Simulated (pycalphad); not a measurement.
# Effect of Ti content in W-Ti

Computed with pycalphad from the COST 507 light-alloy database (1999), at 1 atm. These are 1990s assessments: newer ones move some temperatures and phases. Amounts are mole fractions of atoms.

```
alloy             liquidus (K)  first solid  solidus (K)  phases at 1650 K
----------------  ------------  -----------  -----------  ----------------
W-6.227Ti (wt.%)          3434          bcc         2699          bcc 1.00
W-15.13Ti (wt.%)          3239          bcc         2370          bcc 1.00
W-28.92Ti (wt.%)           [?]          bcc          [?]          bcc 1.00
W-53.1Ti (wt.%)           2630          bcc         2149          bcc 1.00
```

Problem. Complete the blanks.

Solution. 
- W-28.92Ti (wt.%), liquidus (K): 3016
- W-28.92Ti (wt.%), solidus (K): 2272
